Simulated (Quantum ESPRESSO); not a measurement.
# KTl2GaF6: field gradients at the nuclei

```
CELL_PARAMETERS angstrom
      0.00000     4.47337     4.47337
      4.47337     0.00000     4.47337
      4.47337     4.47337     0.00000
ATOMIC_POSITIONS crystal
  K  0.50000 0.50000 0.50000
  Tl 0.25000 0.25000 0.25000
  Tl 0.75000 0.75000 0.75000
  Ga 0.00000 0.00000 0.00000
  F  0.78459 0.21541 0.21541
  F  0.21541 0.78459 0.78459
  F  0.21541 0.78459 0.21541
  F  0.78459 0.21541 0.78459
  F  0.21541 0.21541 0.78459
  F  0.78459 0.78459 0.21541
```
Geometry: a computed entry of the Materials Project; it was not checked against measured cells. It is KTl2GaF6 in Fm-3m; whether this form has been observed was not checked. Stability against distortions was not tested.

Convention: |Vzz| is the largest principal value, η_Q = (Vxx − Vyy)/Vzz, |C_Q| = |eQVzz/h|. Cores are frozen. Against all-electron runs on small test molecules, this scheme's |Vzz| missed by −6 to +4 % (−29 % in KF) on F.

Quadrupole moments taken as inputs (sizes, barn, from the tables of PySCF and pymatgen): ³⁹K 0.0585, ⁶⁹Ga 0.171.

Q: What do the calculations give at each independent site (field gradients by PBE PAW (JTH datasets; density from pw.x of a modified build of Quantum ESPRESSO, gradients reconstructed from it by a script), 22.5 Ha, k-mesh 5×5×5 through Γ)?

A: 
```csv
site,site symmetry,Vzz (10²¹ V/m²),η_Q,∣C_Q∣ (MHz)
K (atom 1),m-3m,0,–,0 (³⁹K)
"Tl (atoms 2, 3)",-43m,0,–,–
Ga (atom 4),m-3m,0,–,0 (⁶⁹Ga)
"F (atoms 5, 6, 7, 8, 9, 10)",4mm,7.84,0.00,–
```
